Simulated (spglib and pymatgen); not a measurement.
```yaml
crystal:
  lattice:
    - [5.26596, 0.00000, 0.00000]
    - [-2.63298, 4.56046, 0.00000]
    - [0.00000, 0.00000, 17.49014]
  atoms:
    - { symbol: Sm, position: [0.33333, 0.66667, 0.95797] }
    - { symbol: Sm, position: [0.66667, 0.33333, 0.04203] }
    - { symbol: Sm, position: [0.66667, 0.33333, 0.45797] }
    - { symbol: Sm, position: [0.33333, 0.66667, 0.54203] }
    - { symbol: Sm, position: [0.33333, 0.66667, 0.75000] }
    - { symbol: Sm, position: [0.66667, 0.33333, 0.25000] }
    - { symbol: Rh, position: [0.16683, 0.83317, 0.37262] }
    - { symbol: Rh, position: [0.83317, 0.16683, 0.62738] }
    - { symbol: Rh, position: [0.33366, 0.16683, 0.87262] }
    - { symbol: Rh, position: [0.66634, 0.83317, 0.12738] }
    - { symbol: Rh, position: [0.16683, 0.33366, 0.37262] }
    - { symbol: Rh, position: [0.83317, 0.66634, 0.62738] }
    - { symbol: Rh, position: [0.83317, 0.16683, 0.87262] }
    - { symbol: Rh, position: [0.16683, 0.83317, 0.12738] }
    - { symbol: Rh, position: [0.66634, 0.83317, 0.37262] }
    - { symbol: Rh, position: [0.33366, 0.16683, 0.62738] }
    - { symbol: Rh, position: [0.83317, 0.66634, 0.87262] }
    - { symbol: Rh, position: [0.16683, 0.33366, 0.12738] }
    - { symbol: Rh, position: [0.33333, 0.66667, 0.25000] }
    - { symbol: Rh, position: [0.66667, 0.33333, 0.75000] }
    - { symbol: Rh, position: [0.00000, 0.00000, 0.25000] }
    - { symbol: Rh, position: [0.00000, 0.00000, 0.75000] }
    - { symbol: Rh, position: [0.00000, 0.00000, 0.50000] }
    - { symbol: Rh, position: [0.00000, 0.00000, 0.00000] }
```

Task: Convert this structure to an XYZ file.

Result: 
```xyz
24
Lattice="5.2660 0.0000 0.0000 -2.6330 4.5605 0.0000 0.0000 0.0000 17.4901" Properties=species:S:1:pos:R:3 pbc="T T T"
Sm     0.0000     3.0403    16.7550
Sm     2.6330     1.5202     0.7351
Sm     2.6330     1.5202     8.0100
Sm     0.0000     3.0403     9.4802
Sm     0.0000     3.0403    13.1176
Sm     2.6330     1.5202     4.3725
Rh    -1.3152     3.7996     6.5172
Rh     3.9482     0.7608    10.9730
Rh     1.3178     0.7608    15.2622
Rh     1.3152     3.7996     2.2279
Rh     0.0000     1.5216     6.5172
Rh     2.6330     3.0388    10.9730
Rh     3.9482     0.7608    15.2622
Rh    -1.3152     3.7996     2.2279
Rh     1.3152     3.7996     6.5172
Rh     1.3178     0.7608    10.9730
Rh     2.6330     3.0388    15.2622
Rh     0.0000     1.5216     2.2279
Rh     0.0000     3.0403     4.3725
Rh     2.6330     1.5202    13.1176
Rh     0.0000     0.0000     4.3725
Rh     0.0000     0.0000    13.1176
Rh     0.0000     0.0000     8.7451
Rh     0.0000     0.0000     0.0000
```

The structure is the DFT-relaxed one (GGA, GGA+U or r2SCAN) of Materials Project entry mp-1191108. Analysis: spglib and pymatgen, 0.01 Å.
